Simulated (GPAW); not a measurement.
# 2H-NbOSe monolayer: simulated STM images

Wanted: filled- and empty-state images of 2H-NbOSe monolayer, with its work function.

Main program and level: GPAW 26.7.0; GPAW, PAW setups; layer in a repeated cell with vacuum, relaxation of atoms and in-plane cell, in the first sound run; inputs show where later runs differ.

## (1) Starting point

The cell holds 3 atoms: 1 Se, 1 Nb and 1 O. Its edges and angles: a = 3.210 Å, b = 3.210 Å, c = 17.059 Å, α = 90.0°, β = 90.0°, γ = 120.0°. Vacuum lies along c.

## (2) Relaxing the atoms

The atoms are relaxed first, since the surface dipole, and with it the work function, follows the positions of the outer layers.

run.py reads:

```python
import json
import numpy as np
from ase import Atoms
from ase.filters import FrechetCellFilter
from ase.optimize import BFGS
from gpaw import GPAW, PW

slab = Atoms(
    ['Se', 'Nb', 'O'],
    positions=[
        [-0.00000, 1.85343, 7.00000],
        [0.00000, 0.00000, 8.95786],
        [-0.00000, 1.85343, 10.05929]],
    cell=[[3.21023, 0.0, 0.0], [-1.60512, 2.78014, 0.0], [0.0, 0.0, 17.0593]],
    pbc=[True, True, True])

slab.calc = GPAW(mode=PW(600), xc='PBE', kpts={'size': (12, 12, 1), 'gamma': True},
                 occupations={'name': 'fermi-dirac', 'width': 0.05}, nbands='160%',
                 convergence={'density': 1e-05}, maxiter=200,
                 symmetry={'tolerance': 1e-3}, txt='slab.txt')
result = {}
# The in-plane cell is free; stress needs a cell that repeats along all three vectors
path = []
opt = BFGS(FrechetCellFilter(slab, mask=[1, 1, 0, 0, 0, 1]), maxstep=0.2)
opt.attach(lambda: path.append((slab.get_potential_energy(), slab.positions.tolist(), slab.get_forces().tolist())))
result['relaxed'] = bool(opt.run(fmax=0.02, steps=45))
result['path'] = path
result['cell'] = slab.cell.tolist()
print('in-plane lattice', slab.cell.cellpar().round(4)[[0, 1, 5]])
energy = slab.get_potential_energy()
fermi = slab.calc.get_fermi_level()
v = slab.calc.get_electrostatic_potential().mean((0, 1)) - fermi
n = slab.calc.get_pseudo_density().mean((0, 1))
L = slab.cell[2, 2]
z = np.arange(len(v)) * L / len(v)
low, high = slab.positions[:, 2].min(), slab.positions[:, 2].max()
below, above = np.interp([low - 4.8, high + 4.8], z, v)
slopes = [np.interp(x, z, np.gradient(v, z)) for x in (low - 4.8, high + 4.8)]
eps = np.array([[slab.calc.get_eigenvalues(k, s) for k in range(len(slab.calc.get_ibz_k_points()))]
                for s in range(slab.calc.get_number_of_spins())]) - fermi
top, bottom = eps[eps < 0].max(), eps[eps > 0].min()
dipole = slab.get_dipole_moment()[2]
print(f'energy {energy:.4f} eV, Fermi level {fermi:.4f} eV, dipole {dipole:.5f} e A')
print(f'potential 4.8 A off the faces, from the Fermi level: lower {below:.4f} eV, upper {above:.4f} eV')
print(f'slope of the potential there: lower {slopes[0]:.5f}, upper {slopes[1]:.5f} eV/A')
print(f'nearest levels on the mesh: {top:.4f} and {bottom:.4f} eV')
print('magnetic moment', round(slab.get_magnetic_moment(), 3))
result.update(energy=energy, fermi=fermi, dipole=dipole, below=below, above=above, slopes=slopes, edges=[top, bottom],
              z=z.tolist(), v=v.tolist(), n=n.tolist(), positions=slab.positions.tolist(),
              forces=slab.get_forces(apply_constraint=False).tolist(), moments=slab.get_magnetic_moments().tolist())
json.dump(result, open('result.json', 'w'))
```

Started as:

```sh
$ OMP_NUM_THREADS=1 OPENBLAS_NUM_THREADS=1 python run.py
```

The program printed:

```text
Step          Energy          fmax
BFGS:    0      -23.241114        1.831191
BFGS:    1      -23.330232        1.475588
BFGS:    2      -23.442359        0.431611
BFGS:    3      -23.452865        0.222525
BFGS:    4      -23.456566        0.172510
BFGS:    5      -23.468024        0.027882
BFGS:    6      -23.468043        0.011537
in-plane lattice [  3.1992   3.1992 120.0001]
energy -23.4487 eV, Fermi level -1.0651 eV, dipole -0.02095 e A
potential 4.8 A off the faces, from the Fermi level: lower 5.3423 eV, upper 5.4585 eV
slope of the potential there: lower -0.02546, upper -0.02479 eV/A
nearest levels on the mesh: -0.0008 and 0.0434 eV
magnetic moment 0.0
```

Run time: 2.5 min. Hardware: 1 thread of AMD EPYC 7B13 (Zen 3), shared host; peak memory 0.36 GiB.

Numbers from this step:

```
dipole along the normal                    : -0.02095 e·Å
levels nearest the Fermi level on the mesh : -7.91e-4, 0.04336 eV from the Fermi level
```

Electrostatic potential energy of an electron (without an applied field's), less the Fermi level, planar mean against z:

| z (Å) | electrostatic potential energy of an electron (without an applied field's), less the Fermi level, planar mean (eV) |
| --- | --- |
| 0.0 | 5.40 |
| 0.5 | 5.39 |
| 1.0 | 5.38 |
| 1.5 | 5.36 |
| 2.0 | 5.35 |
| 2.5 | 5.34 |
| 3.0 | 5.32 |
| 3.5 | 5.31 |
| 4.0 | 5.30 |
| 4.5 | 5.27 |
| 5.0 | 5.18 |
| 5.5 | 4.83 |
| 6.0 | 3.27 |
| 6.5 | -3.42 |
| 7.0 | -20.1 |
| 7.5 | -11.9 |
| 8.0 | -4.03 |
| 8.5 | -13.2 |
| 9.0 | -22.4 |
| 9.5 | -12.7 |
| 10.0 | -10.7 |
| 10.5 | 2.00 |
| 11.0 | 4.97 |
| 11.5 | 5.44 |
| 12.0 | 5.51 |
| 12.5 | 5.51 |
| 13.0 | 5.50 |
| 13.5 | 5.49 |
| 14.0 | 5.48 |
| 14.5 | 5.46 |
| 15.0 | 5.45 |
| 15.5 | 5.44 |
| 16.0 | 5.43 |
| 16.5 | 5.41 |

Pseudo valence density, planar mean against z:

z (Å), pseudo valence density, planar mean (e/Å³) and a bar:
```
        3       0.00 
        4       0.00 
        5       0.00 
        6       0.10 ##
        7       0.27 ######
        8       0.39 #########
        9       1.34 ##############################
       10       0.85 ###################
       11       0.04 #
       12       0.00 
       13       0.00
```

The relaxation lowered the energy of the cell by 0.229 eV (energies extrapolated to zero smearing; the optimiser's log prints free energies). The largest force left on a free atom is 0.012 eV/Å.

## (3) The slab's potential

The work function is the vacuum plateau of the electrostatic potential less the Fermi level; a dipole layer lets the two faces have plateaus of their own.

This step: GPAW, PAW setups; slab in vacuum (GPAW 26.7.0).

The cell differs from the one that the last finished run ended in (c 17.059 → 16.822 Å).

run.py reads:

```python
import json
import numpy as np
from ase import Atoms
from ase.dft.stm import STM
from gpaw import GPAW, PW

slab = Atoms(
    ['Se', 'Nb', 'O'],
    positions=[
        [-0.00000, 1.84707, 7.00000],
        [0.00000, -0.00000, 8.82924],
        [-0.00000, 1.84707, 9.82227]],
    cell=[[3.19921, -0.0, 0.0], [-1.59961, 2.7706, 0.0], [0.0, 0.0, 16.8223]],
    pbc=[True, True, False])

slab.calc = GPAW(mode=PW(500), xc='PBE', kpts={'size': (12, 12, 1), 'gamma': True},
                 occupations={'name': 'fermi-dirac', 'width': 0.05}, nbands='160%',
                 convergence={'density': 1e-05}, maxiter=200,
                 poissonsolver={'dipolelayer': 'xy'},
                 symmetry={'tolerance': 1e-3}, txt='slab.txt')
result = {}
energy = slab.get_potential_energy()
fermi = slab.calc.get_fermi_level()
v = slab.calc.get_electrostatic_potential().mean((0, 1)) - fermi
n = slab.calc.get_pseudo_density().mean((0, 1))
L = slab.cell[2, 2]
z = np.arange(len(v)) * L / len(v)
low, high = slab.positions[:, 2].min(), slab.positions[:, 2].max()
below, above = np.interp([low - 4.8, high + 4.8], z, v)
slopes = [np.interp(x, z, np.gradient(v, z)) for x in (low - 4.8, high + 4.8)]
eps = np.array([[slab.calc.get_eigenvalues(k, s) for k in range(len(slab.calc.get_ibz_k_points()))]
                for s in range(slab.calc.get_number_of_spins())]) - fermi
top, bottom = eps[eps < 0].max(), eps[eps > 0].min()
dipole = slab.get_dipole_moment()[2]
print(f'energy {energy:.4f} eV, Fermi level {fermi:.4f} eV, dipole {dipole:.5f} e A')
print(f'potential 4.8 A off the faces, from the Fermi level: lower {below:.4f} eV, upper {above:.4f} eV')
print(f'slope of the potential there: lower {slopes[0]:.5f}, upper {slopes[1]:.5f} eV/A')
print(f'nearest levels on the mesh: {top:.4f} and {bottom:.4f} eV')
print('magnetic moment', round(slab.get_magnetic_moment(), 3))
result.update(energy=energy, fermi=fermi, dipole=dipole, below=below, above=above, slopes=slopes, edges=[top, bottom],
              z=z.tolist(), v=v.tolist(), n=n.tolist(), positions=slab.positions.tolist(),
              forces=slab.get_forces(apply_constraint=False).tolist(), moments=slab.get_magnetic_moments().tolist())

# Images need the states of the whole zone, up to time reversal
slab.calc = slab.calc.fixed_density(symmetry={'point_group': False}, txt='states.txt', nbands='250%',
                                    convergence={'bands': 'CBM+1.8'})
stm = STM(slab)
result['stm'] = []
for bias in [-2.0, -1.0, 1.5]:
    height = high + 3.0
    current = stm.get_averaged_current(bias, height)
    x, y, h = stm.scan(bias, current)
    i, f = divmod(height / L * stm.ldos.shape[2], 1)
    I = abs((1 - f) * stm.ldos[:, :, int(i)] + f * stm.ldos[:, :, int(i) + 1])
    print(f'bias {bias} V: mean current at 3.0 A {current:.4e}, corrugation {np.ptp(h):.4f} A')
    result['stm'].append(dict(bias=bias, current=current, h=(h - high).tolist(), I=I.tolist()))
json.dump(result, open('result.json', 'w'))
```

The program printed:

```text
energy -23.1022 eV, Fermi level -1.0061 eV, dipole -0.01509 e A
potential 4.8 A off the faces, from the Fermi level: lower 5.2497 eV, upper 5.5610 eV
slope of the potential there: lower -0.00012, upper 0.00073 eV/A
nearest levels on the mesh: -0.0004 and 0.0437 eV
magnetic moment 0.0
bias -2.0 V: mean current at 3.0 A 5.7188e-06, corrugation 0.3391 A
bias -1.0 V: mean current at 3.0 A 3.3096e-06, corrugation 0.1318 A
bias 1.5 V: mean current at 3.0 A 8.5261e-06, corrugation 0.2988 A
```

It took 1.7 min on 1 thread; peak memory 0.46 GiB.

This step gave:

- dipole along the normal: -0.01509 e·Å
- levels nearest the Fermi level on the mesh: -4.04e-4, 0.04366 eV from the Fermi level
- upper work function: 5.561 eV
- lower work function: 5.250 eV
- corrugation -2: 0.3391 Å
- corrugation -1: 0.1318 Å
- corrugation 1.5: 0.2988 Å

Electrostatic potential energy of an electron (without an applied field's), less the Fermi level, planar mean against z:

z (Å), electrostatic potential energy of an electron (without an applied field's), less the Fermi level, planar mean (eV) and a bar from the least value:
```
        0        5.4 ##############################
        1        5.2 ##############################
        2        5.2 ##############################
        3        5.2 ##############################
        4        5.2 ##############################
        5        5.1 ##############################
        6        2.4 ##########################
        7      -21.8 
        8       -4.9 ###################
        9      -20.9 #
       10       -7.2 ################
       11        5.2 ##############################
       12        5.5 ##############################
       13        5.6 ##############################
       14        5.6 ##############################
       15        5.6 ##############################
       16        5.6 ##############################
```

Pseudo valence density, planar mean against z:

z (Å), pseudo valence density, planar mean (e/Å³) and a bar from the least value:
```
     0.00       0.00 
     0.37       0.00 
     0.93       0.00 
     1.31       0.00 
     1.87       0.00 
     2.24       0.00 
     2.62       0.00 
     3.18       0.00 
     3.55       0.00 
     4.11       0.00 
     4.49       0.00 
     4.86       0.00 
     5.42       0.03 #
     5.79       0.08 ##
     6.36       0.31 #######
     6.73       0.37 #########
     7.10       0.27 ######
     7.66       0.43 ##########
     8.04       0.40 #########
     8.60       1.09 #########################
     8.97       1.30 ##############################
     9.53       0.85 ####################
     9.91       0.85 ###################
    10.28       0.38 #########
    10.84       0.05 #
    11.21       0.01 
    11.78       0.00 
    12.15       0.00 
    12.52       0.00 
    13.08       0.00 
    13.46       0.00 
    14.02       0.00 
    14.39       0.00 
    14.77       0.00 
    15.33       0.00 
    15.70       0.00 
    16.26       0.00 
    16.64       0.00
```

Tip height over the top atom over a1 and a2. Sample bias -2 V, constant current at the mean current 3.0 Å over the top atom.

Values in Å, 12 rows by 16 columns, each cell a mean:
```
2.89 2.91 2.95 3.00 3.04 3.06 3.08 3.10 3.10 3.07 3.05 3.03 2.99 2.94 2.90 2.89
2.92 2.97 3.01 3.07 3.09 3.10 3.12 3.13 3.11 3.10 3.08 3.04 2.99 2.94 2.90 2.89
2.99 3.03 3.08 3.11 3.12 3.14 3.15 3.14 3.11 3.11 3.08 3.03 2.99 2.94 2.91 2.94
3.01 3.05 3.09 3.12 3.14 3.17 3.17 3.14 3.11 3.08 3.04 3.00 2.97 2.93 2.93 2.97
3.04 3.09 3.12 3.14 3.15 3.16 3.15 3.13 3.10 3.05 3.00 2.95 2.92 2.91 2.93 2.98
3.07 3.10 3.11 3.12 3.12 3.12 3.12 3.11 3.08 3.02 2.97 2.91 2.89 2.91 2.96 3.01
3.04 3.07 3.09 3.11 3.10 3.08 3.06 3.04 3.01 2.98 2.92 2.87 2.88 2.94 2.99 3.01
3.02 3.04 3.07 3.08 3.06 3.03 3.00 2.97 2.94 2.90 2.86 2.85 2.88 2.92 2.95 2.98
3.00 3.00 2.99 3.00 3.00 2.97 2.94 2.90 2.88 2.87 2.87 2.87 2.88 2.90 2.93 2.97
2.95 2.94 2.94 2.95 2.94 2.93 2.92 2.90 2.92 2.94 2.93 2.91 2.90 2.92 2.93 2.94
2.89 2.89 2.89 2.90 2.93 2.95 2.95 2.96 3.00 3.00 2.98 2.95 2.95 2.93 2.90 2.89
2.90 2.89 2.90 2.94 2.98 3.00 3.00 3.03 3.06 3.04 3.01 3.00 2.98 2.95 2.90 2.89
```
Columns: a1 from 0 to 0.944; rows upwards: a2 from 0 to 0.944.

Local density of states summed over the bias window over a1 and a2. Sample bias -2 V, constant height 3.0 Å over the top atom.

Ten even steps from '0' (3.46 × 1e-6 arbitrary) to '9' (8.54 × 1e-6 arbitrary):
```
111345667766543111
113466778776643111
234677899877643211
346788999887643212
456789999876543113
467899999876432123
567999999765321123
678999998764211124
677888877653211235
667787766543111345
566776654331001334
456665432210001223
444444321110011123
333333211111111123
211221111233211112
111111222343222111
111123334554333211
111234456665443211
```
Columns: a1 from 0 to 0.944; rows upwards: a2 from 0 to 0.944.

Tip height over the top atom over a1 and a2. Sample bias -1 V, constant current at the mean current 3.0 Å over the top atom.

Ten even steps from '0' (2.91 Å) to '9' (3.04 Å):
```
644799888888997446
445788888888875445
677888799788877655
898887898788898656
998877887788997557
788788788788765456
788998899887544445
888987898887555557
988777788998655689
888888888998646899
788888877886226887
798889755662026655
997799645542245546
875787545566655457
644665445688654456
444555545898545555
665567657997567655
864689778987798646
```
Columns: a1 from 0 to 0.944; rows upwards: a2 from 0 to 0.944.

Local density of states summed over the bias window over a1 and a2. Sample bias -1 V, constant height 3.0 Å over the top atom.

Ten even steps from '0' (2.76 × 1e-6 arbitrary) to '9' (3.74 × 1e-6 arbitrary):
```
521588766667885125
213577666667753122
455676677667655422
887766676667788525
887666666667886336
676666666667653235
566776677665312213
766766676675223225
866666666897433479
766666667997434799
577777755775115775
687678632441014423
885588512331133215
853586323345433236
411453222477422235
222223312797213322
552256535995356522
852488657875688425
```
Columns: a1 from 0 to 0.944; rows upwards: a2 from 0 to 0.944.

Tip height over the top atom over a1 and a2. Sample bias 1.5 V, constant current at the mean current 3.0 Å over the top atom.

Values in Å, 12 rows by 16 columns, each cell a mean:
```
2.85 2.89 2.95 2.99 3.03 3.07 3.08 3.06 3.07 3.07 3.06 3.02 2.98 2.94 2.88 2.85
2.91 2.96 2.99 3.01 3.05 3.09 3.10 3.10 3.10 3.08 3.03 3.00 2.98 2.94 2.90 2.89
2.98 3.02 3.04 3.07 3.10 3.12 3.11 3.12 3.11 3.07 3.04 3.02 2.98 2.93 2.90 2.93
3.02 3.06 3.09 3.11 3.12 3.11 3.11 3.12 3.11 3.08 3.05 3.01 2.95 2.91 2.91 2.96
3.04 3.07 3.10 3.11 3.12 3.11 3.11 3.10 3.08 3.05 3.02 2.98 2.94 2.93 2.96 3.00
3.03 3.06 3.10 3.11 3.12 3.11 3.10 3.07 3.03 3.02 3.00 2.96 2.94 2.96 2.99 3.02
3.04 3.07 3.08 3.06 3.07 3.08 3.06 3.03 3.01 3.00 2.96 2.92 2.93 2.97 3.00 3.02
3.03 3.05 3.03 3.02 3.04 3.04 3.02 3.00 2.98 2.95 2.90 2.88 2.92 2.97 2.99 3.01
2.99 2.99 2.98 2.99 2.98 2.96 2.95 2.95 2.94 2.92 2.91 2.92 2.94 2.94 2.95 2.96
2.94 2.94 2.94 2.94 2.92 2.91 2.92 2.95 2.96 2.97 2.97 2.96 2.94 2.91 2.91 2.93
2.86 2.86 2.88 2.90 2.91 2.93 2.97 3.00 3.01 3.01 3.00 2.98 2.94 2.91 2.90 2.89
2.83 2.85 2.89 2.93 2.97 3.00 3.02 3.03 3.03 3.03 3.03 3.01 2.97 2.94 2.89 2.85
```
Columns: a1 from 0 to 0.944; rows upwards: a2 from 0 to 0.944.

Local density of states summed over the bias window over a1 and a2. Sample bias 1.5 V, constant height 3.0 Å over the top atom.

Ten even steps from '0' (0.63 × 1e-5 arbitrary) to '9' (1.12 × 1e-5 arbitrary):
```
001345666666543100
013456777776543100
134457888875443100
345578999875543101
456789999876542112
567899999876532123
567899998765431134
567899987655421245
567888876554322345
567777765544212445
566556655442222445
555455544322222344
444444332212212233
333332211222221122
111111112344321111
000001234444432100
000012345555432100
000134555555543100
```
Columns: a1 from 0 to 0.944; rows upwards: a2 from 0 to 0.944.

The potential is flat to 7.3e-4 eV/Å where it is read, so the vacuum is wide enough.

## (4) A changed run

One more run, with changed settings.

Edit run.py of step 3 so:

```diff
@@ -3,3 +3,2 @@
 from ase import Atoms
-from ase.dft.stm import STM
 from gpaw import GPAW, PW
@@ -15,5 +14,5 @@
 
-slab.calc = GPAW(mode=PW(500), xc='PBE', kpts={'size': (12, 12, 1), 'gamma': True},
+slab.calc = GPAW(mode=PW(500), xc='PBE', kpts={'size': (1, 1, 1), 'gamma': True},
                  occupations={'name': 'fermi-dirac', 'width': 0.05}, nbands='160%',
-                 convergence={'density': 1e-05}, maxiter=200,
+                 convergence={'density': 1e-05}, maxiter=75,
                  poissonsolver={'dipolelayer': 'xy'},
@@ -42,16 +41,2 @@
               forces=slab.get_forces(apply_constraint=False).tolist(), moments=slab.get_magnetic_moments().tolist())
-
-# Images need the states of the whole zone, up to time reversal
-slab.calc = slab.calc.fixed_density(symmetry={'point_group': False}, txt='states.txt', nbands='250%',
-                                    convergence={'bands': 'CBM+1.8'})
-stm = STM(slab)
-result['stm'] = []
-for bias in [-2.0, -1.0, 1.5]:
-    height = high + 3.0
-    current = stm.get_averaged_current(bias, height)
-    x, y, h = stm.scan(bias, current)
-    i, f = divmod(height / L * stm.ldos.shape[2], 1)
-    I = abs((1 - f) * stm.ldos[:, :, int(i)] + f * stm.ldos[:, :, int(i) + 1])
-    print(f'bias {bias} V: mean current at 3.0 A {current:.4e}, corrugation {np.ptp(h):.4f} A')
-    result['stm'].append(dict(bias=bias, current=current, h=(h - high).tolist(), I=I.tolist()))
 json.dump(result, open('result.json', 'w'))
```

The program printed:

```text
energy -16.9152 eV, Fermi level 0.5300 eV, dipole -0.00387 e A
potential 4.8 A off the faces, from the Fermi level: lower 4.1624 eV, upper 4.2450 eV
slope of the potential there: lower -0.00136, upper 0.00165 eV/A
nearest levels on the mesh: -2.4400 and 0.0000 eV
magnetic moment 0.0
```

Elapsed: 5 s, on 1 thread; peak memory 0.17 GiB.

The run finished. A setting was moved off its sound value on purpose, so it serves as a test and not as the result.

The fault put into the input: one k-point (kpts = [1, 1]).

Side by side:

| quantity | this run | sound run | difference |
| --- | --- | --- | --- |
| dipole along the normal (e·Å) | -0.0038663 | -0.015094 | 0.0112 |
| upper work function (eV) | 4.2450 | 5.5610 | -1.32 |
| lower work function (eV) | 4.1624 | 5.2497 | -1.09 |

One result that differs is the upper work function, 4.25 eV against 5.56 eV.

## (5) What came out

```
work function, upper and lower face : 5.561 and 5.250 eV
dipole along the normal             : -0.0151 e Å
corrugation at -2 V                 : 0.339 Å
corrugation at -1 V                 : 0.132 Å as printed, 0.056 Å or less without short-wave noise
corrugation at 1.5 V                : 0.299 Å
```

**Reading.** At -1 V GPAW's map carries short-wave noise, which can't be real at this height: without waves under 1.5 Å it spans 0.056 Å against 0.13 Å printed. The reading below uses the filtered value, which may still be too high. The corrugation at constant current is largest at -2 V, where the tip height varies by 0.34 Å over the cell. Negative sample bias images filled states, positive bias empty ones. The two faces differ by 0.31 eV, the step that the slab's dipole makes (e p/(ε0 A) gives 0.31 eV), so the dipole layer is needed. The images are of Tersoff-Hamann type: an s-wave tip, no tip-sample forces, heights closer than in a microscope. The relaxation of atoms and cell ran in a fully periodic cell without the dipole layer, so the atoms of this polar layer felt a small spurious field. The cell holds an odd number of electrons, so without spin polarisation it must come out metallic and without a moment, whatever its true state. The layer's cell and atoms come from the relaxation; spin-orbit coupling and temperature are left out.

[Logs are printed without paths, hosts, clocks, repeated set-up lines and the standing remarks that a program may print on its own settings, such as how far it seeks lower states.]

[Hosts, paths, dates, database ids (printed as entryN), source tags and the programs' standing remarks are cut or masked in the printed files.]
